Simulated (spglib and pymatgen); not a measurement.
A powder of Te4MoW is trigonal.

Simulated powder pattern, Co Kα, λ = 1.79026 Å (kinematic, ideal powder, no thermal factors, no anomalous dispersion; the 18 strongest lines at most, above 1 %, up to 2θ = 90°):

```json
[
 {"2θ (°)": "2.56", "I/Imax (%)": "100"},
 {"2θ (°)": "5.11", "I/Imax (%)": "35"},
 {"2θ (°)": "7.67", "I/Imax (%)": "5.3"},
 {"2θ (°)": "12.80", "I/Imax (%)": "9.3"},
 {"2θ (°)": "33.79", "I/Imax (%)": "4.3"},
 {"2θ (°)": "34.20", "I/Imax (%)": "1.3"},
 {"2θ (°)": "36.27", "I/Imax (%)": "1.4"},
 {"2θ (°)": "39.88", "I/Imax (%)": "10.0"},
 {"2θ (°)": "42.98", "I/Imax (%)": "1.7"},
 {"2θ (°)": "48.47", "I/Imax (%)": "6.5"},
 {"2θ (°)": "50.50", "I/Imax (%)": "1.8"},
 {"2θ (°)": "55.85", "I/Imax (%)": "1.1"},
 {"2θ (°)": "60.44", "I/Imax (%)": "3.4"},
 {"2θ (°)": "62.07", "I/Imax (%)": "1.1"},
 {"2θ (°)": "74.89", "I/Imax (%)": "1.7"},
 {"2θ (°)": "81.01", "I/Imax (%)": "1.5"},
 {"2θ (°)": "86.87", "I/Imax (%)": "2.1"}
]
```

Problem. Index the lines and give the lattice centring and cell parameters.

Solution. Centring P, a = b = 3.5567 Å, c = 40.1360 Å, α = β = 90.00°, γ = 120.00°. Lines: 2.56° (0001), 5.11° (0002), 7.67° (0003), 12.80° (0005), 33.79° (1 0 -1 0), 34.20° (1 0 -1 2)+(0 1 -1 2), 36.27° (1 0 -1 5)+(0 1 -1 5), 39.88° (1 0 -1 8)+(0 1 -1 8), 42.98° (0 1 -1 10)+(1 0 -1 10), 48.47° (0 1 -1 13)+(1 0 -1 13), 50.50° (1 0 -1 14)+(0 1 -1 14), 55.85° (0 0 0 21), 60.44° (1 1 -2 0), 62.07° (1 1 -2 5), 74.89° (0 2 -2 8)+(2 0 -2 8), 81.01° (2 0 -2 13)+(0 2 -2 13), 86.87° (1 1 -2 21). The structure behind the pattern has space group P-3m1 (No. 164); the lines alone need not fix it.

Structure: Materials Project mp-1028594, relaxed with DFT. By spglib and pymatgen, symprec 0.01 Å.
